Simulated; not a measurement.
An input for the program (BN (P6_3/mmc)):

```yaml
crystal:
  lattice:
    - [2.50399, 0.0, 0.0]
    - [-1.251995, 2.1685189508, 0.0]
    - [0.0, 0.0, 6.6612]
  atoms:
    - { symbol: B, position: [0.3333333333, 0.6666666667, 0.25] }
    - { symbol: B, position: [0.6666666667, 0.3333333333, 0.75] }
    - { symbol: "N", position: [0.3333333333, 0.6666666667, 0.75] }
    - { symbol: "N", position: [0.6666666667, 0.3333333333, 0.25] }
kpoints:
  mp_grid: { grid: [9, 9, 2] }
hamiltonian:
  xc: r2scan
  pseudopotentials: { kind: paw, paw: { folder: soft_1 } }
scf:
  occupations: { method: fixed }
gw:
  n_empty_bands: 82
  ecut_chi: 100
  qp_bands: [v2, c2]
  qp_kpoints: band_edges
  screening: { model: contour_deformation }
```

```sh
dft run input.yaml --threads 3 --pin off --max-ram 92160MiB --backend cuda --events-out ev --progress --plain --runs-dir out --devices 1 --max-vram 13GiB
```

**Question.** How long will it take on 1 × NVIDIA H100 80GB HBM3 (shared by 6 runs) with 3 threads of AMD EPYC 7R13 (Zen 3), shared host, and how much memory?

It took 26 s; on shared hardware allow 13 s to 52 s. Peak host memory was 1.1 GiB. The sizes that set the cost: 907 plane waves a state, 24 irreducible k points, 90 bands summed, 83 plane waves in the screening and 7 SCF cycles.

The screening grows as filled bands × empty bands × pairs of k points, times the square of the screening basis for the matrix.

[Paths, hosts, dates, memory and timing lines, banners, echoed tables and standing remarks are left out of the program output.]

[Logs are printed without paths, hosts, clocks, repeated set-up lines and the standing remarks that a program may print on its own settings, such as how far it seeks lower states.]

[Runs of the session that timed out or met a known fault of the program may be left out.]

[Cells called generated may have been cut or substituted from an entry of the Crystallography Open Database or the Materials Project.]

[Hosts, paths, dates, database ids (printed as entryN), source tags and the programs' standing remarks are cut or masked in the printed files.]
